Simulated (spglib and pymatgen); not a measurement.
## CrAuO2: one structure

Here is the system:

```yaml
crystal:
  lattice:
    - [3.01611, 0.00000, 0.00000]
    - [-1.50806, 2.61203, 0.00000]
    - [0.00000, 0.00000, 12.22951]
  atoms:
    - { symbol: Cr, position: [0.00000, 0.00000, 0.00000] }
    - { symbol: Cr, position: [0.00000, 0.00000, 0.50000] }
    - { symbol: Au, position: [0.66667, 0.33333, 0.75000] }
    - { symbol: Au, position: [0.33333, 0.66667, 0.25000] }
    - { symbol: O, position: [0.33333, 0.66667, 0.41995] }
    - { symbol: O, position: [0.66667, 0.33333, 0.58005] }
    - { symbol: O, position: [0.66667, 0.33333, 0.91995] }
    - { symbol: O, position: [0.33333, 0.66667, 0.08005] }
```

Question: Find the space group, the conventional cell and the occupied Wyckoff positions.

Answer: Hexagonal, point group 6/mmm, Pearson symbol hP8; the primitive cell holds 8 atoms. Sites, in one of the equivalent choices of origin:

Space group P6₃/mmc (No. 194); a = b = 3.016 Å, c = 12.230 Å, α = β = 90.00°, γ = 120.00°

| atom | site | symmetry | x | y | z |
|---|---|---|---|---|---|
| Cr | 2a | -3m. | 0.0000 | 0.0000 | 0.0000 |
| Au | 2c | -6m2 | 0.3333 | 0.6667 | 0.2500 |
| O | 4f | 3m. | 0.3333 | 0.6667 | 0.0801 |

Coordinates from mp-997159 of the Materials Project (computed, not measured). Analysis: spglib and pymatgen, 0.01 Å.
